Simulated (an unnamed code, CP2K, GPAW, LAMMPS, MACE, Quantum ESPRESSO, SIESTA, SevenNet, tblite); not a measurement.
# GPAW runs on amorphous 29Ga2O3-71GeO2 (mol %) (86 atoms), part 2 of 2

Aim: run amorphous 29Ga2O3-71GeO2 (mol %) (86 atoms) in GPAW and see how near its forces come to a plane-wave reference.

Program: GPAW 26.7.0; the method stands at each step. Banners, paths, timers and routine set-up lines are dropped from the logs unmarked, and long logs keep their key lines alone; longer cuts are marked.

So far. Step 2 (PBE, LCAO dzp, h 0.18 Å): Forces lie 43 % from the reference's. Step 3 (PBE, LCAO sz(dzp), h 0.18 Å): Against the first run (43 %), the force difference from the reference is 74 %, with 344 basis functions against 1118: the smaller basis costs accuracy.

### 4. PBE, LCAO szp(dzp), h 0.18 Å

Method: Kohn-Sham DFT, PBE, PAW, atomic orbitals (szp(dzp)).

File run.py:

```python
import numpy as np
from ase.io import read
from gpaw import GPAW, FermiDirac

atoms = read("structure.xyz")
atoms.calc = GPAW(
    mode="lcao",
    basis="szp(dzp)",
    h=0.18,
    xc="PBE",
    kpts={"size": (1, 1, 1), "gamma": True},
    occupations=FermiDirac(0.05),
    maxiter=200,
    symmetry={"point_group": False},
    txt="gpaw.txt",
)
energy = atoms.get_potential_energy(force_consistent=True)
forces = atoms.get_forces()
print(f"energy {energy:.6f} eV")
print("forces (eV/A)")
for i, (a, f) in enumerate(zip(atoms, forces)):
    print(f"{i:4d} {a.symbol:2s} {f[0]:10.5f} {f[1]:10.5f} {f[2]:10.5f}")
print(f"Fermi level {atoms.calc.get_fermi_level():.4f} eV")
for k in range(len(atoms.calc.get_ibz_k_points())):
    for s in range(atoms.calc.get_number_of_spins()):
        e = atoms.calc.get_eigenvalues(kpt=k, spin=s)
        n = np.searchsorted(e, atoms.calc.get_fermi_level())
        print(f"k {k} spin {s} levels about the Fermi level:", np.round(e[max(n - 6, 0):n], 4).tolist(), "|", np.round(e[n:n + 6], 4).tolist())
```

File structure.xyz:

```xyz
86
Lattice="10.94387 0.00000 0.00000 0.00000 10.94387 0.00000 0.00000 0.00000 10.94387" Properties=species:S:1:pos:R:3 pbc="T T T"
[... 86 atom lines left out: the same atoms as in the first run ...]
```

Command:

```console
$ OMP_NUM_THREADS=1 python run.py > output.txt
```

Log:

```text
energy -448.337313 eV
forces (eV/A)
   0 Ga   -0.32005   -1.22753   -0.01043
   1 Ga    0.28678   -0.00841    0.60288
   2 Ga    0.31332   -0.55283   -0.02827
   3 Ga   -0.24439   -0.41748   -0.18711
   4 Ga    0.51690    0.80723   -0.49036
   5 Ga   -0.43876   -0.01619    0.21172
   6 Ga   -0.41449    0.10466   -0.09727
   7 Ga   -0.22300    0.21049   -1.17869
   8 Ga   -0.66930   -0.06565    0.70982
   9 Ga   -0.09134   -0.06071   -1.17587
  10 Ga    0.12255   -0.18588    0.48025
  11 Ga   -0.30607    0.85553    0.36644
  12 Ga   -0.59180   -0.38935    1.02632
  13 Ga    0.10688    0.27006    0.55569
  14 Ge    0.17888    1.26887   -1.30609
  15 Ge   -0.15540    0.88037    0.37912
  16 Ge    1.26856    0.79582    0.17772
  17 Ge   -0.52370    0.15103   -1.39741
  18 Ge    1.13854   -1.01332   -1.12549
  19 Ge   -0.03861    0.88371    0.28242
  20 Ge   -0.68371   -0.90466    0.07319
  21 Ge    0.31216   -0.32727    1.16279
  22 Ge   -0.59085    0.52231    1.74301
  23 Ge    0.28265   -0.27932   -0.10423
[...]
78 O     2.17662    1.36007    0.78372
  79 O     0.23603   -0.11534    0.12466
  80 O     0.54299   -0.22878   -0.12797
  81 O    -0.99025   -0.39644   -2.01526
  82 O    -0.01411   -0.30060    0.04397
  83 O    -0.11666   -0.15582    0.46507
  84 O     0.84202    0.41936   -2.27974
  85 O     0.51234   -1.10269   -1.83184
Fermi level 2.8722 eV
k 0 spin 0 levels about the Fermi level: [2.1126, 2.2271, 2.2328, 2.2718, 2.4077, 2.4868] | [3.2471, 4.8955, 4.9836, 5.3194, 5.3388, 5.6282]
```

gpaw.txt:

```text
Input parameters:
  mode=LCAO(),
  basis={'default': 'szp(dzp)'},
  h=0.18,
  kpts=MonkhorstPack(size=(1, 1, 1), gamma=True),
  maxiter=200,
  occupations=Occupations(name='fermi-dirac', width=0.05, fixmagmom=False),
  symmetry=Symmetry(point_group=False),
  xc=XC(name='PBE')
Unit cell  # Å
| periodic |         x |         y |         z |   lengths |    angles |
[... lines left out ...]
  Fermi-Dirac:
[... lines left out ...]
convergence criteria:
- Maximum [total energy] change in last 3 cyles: 0.0005 eV / valence electron
[... lines left out ...]
Converged in 11 steps
[... lines left out ...]
  Free energy:    -448.337313
  Extrapolated:   -448.336826
dipole moment: (10.989384, -29.875688, 59.053571)  # |e|*Ang
Fermi level: 2.872
Eigenvalues  # (at kpt = [0.000, 0.000, 0.000])
| band index |      eig [eV] | occ [0-2] |
|------------|---------------|-----------|
|          0 |       -18.034 |     2.000 |
|        ... |               |           |
|        212 |         2.006 |     2.000 |
|        213 |         2.052 |     2.000 |
[...]
|        227 |         5.783 |     0.000 |
|        ... |               |           |
|        267 |        10.279 |     0.000 |
Gap: 0.760 eV
Transition (v -> c):
  (s=0, k=0, n=219, [0.00, 0.00, 0.00]) -> (s=0, k=0, n=220, [0.00, 0.00, 0.00])
No difference between direct/indirect transitions
```

Numbers from this run, and their distance from the reference:

| Property | Result |
| --- | --- |
| r.m.s. force component | 1.037 eV/Å |
| r.m.s. difference of force components | 384.9 meV/Å |
| longest difference of force vectors | 1135 meV/Å |
| force difference over r.m.s. force | 48.8 % |
| slope of forces against the reference's | 1.246 |
| correlation of force components | 0.9472 |
| gap (highest filled to lowest empty level) | 0.7603 eV |
| gap difference | -0.345 eV |

This is a coarse setting, run to see what it loses.

Against the first run (43 %), the force difference from the reference is 49 %, with 774 basis functions against 1118: the smaller basis costs accuracy.

### 5. Side by side

Differences are against the plane-wave reference, forces as r.m.s. over components; share is that over the reference's r.m.s. force, slope the least-squares factor from reference forces to these. Total energies of different programs have different zeros and aren't compared.

```
                                       run  Δ force, r.m.s. (meV/Å)  share (%)  slope  Δ gap (eV)  cores
                                 reference                        -          -      -           -      8
              GPAW PBE, LCAO dzp, h 0.18 Å                      338       42.8  1.201      -0.148      1
 GPAW PBE, LCAO sz(dzp), h 0.18 Å (coarse)                      583       74.0  1.296      -0.642      1
GPAW PBE, LCAO szp(dzp), h 0.18 Å (coarse)                      385       48.8  1.246      -0.345      1
```

Rows marked coarse were listed beforehand as settings not expected to be converged; some can still land near the reference.

### 6. Summary of results

```yaml
nearest_in_forces: GPAW PBE, LCAO dzp, h 0.18 Å, 43 %
```

What this shows: The PBE run in local orbitals, coarse settings apart, differs by 43 % (GPAW PBE, LCAO dzp, h 0.18 Å); basis, grid and potentials can all enter, and differences of this size make the forces unusable. Runs with settings chosen to be coarse differ by 49 % (GPAW PBE, LCAO szp(dzp), h 0.18 Å) to 74 % (GPAW PBE, LCAO sz(dzp), h 0.18 Å), their programs' other errors included. At the same functional, gaps differ from the reference's 1.11 eV by between -0.64 and -0.15 eV. The potentials hold different valence shells: 750 electrons in the reference, 440 in GPAW; this bears on differences. GPAW's setups keep the filled d shell of Ga and Ge in the core. GPAW's Ga setup keeps the 3d shell in the core. The quench rate of 100 K/ps is many orders above laboratory rates, so the cell is likely richer in defects and strain than a real sample. The network of bonds at the start is that of the classical potential that made the cell, and needn't be the one that DFT or experiment would give. The reference's pressure of -2.5 GPa belongs to a cell and atoms that aren't relaxed at this level. The electronic-structure runs sample only Γ, in a cell whose shortest periodic width is 11 Å.

[Also dropped from logs without a mark: logging warnings of Python, and SIESTA's first energy breakdown and zero terms.]

[Logs are printed without paths, hosts, clocks, repeated set-up lines and the standing remarks that a program may print on its own settings, such as how far it seeks lower states.]

[Hosts, paths, dates, database ids (printed as entryN), source tags and the programs' standing remarks are cut or masked in the printed files.]

[This study's Quantum ESPRESSO runs used version 7.5.]
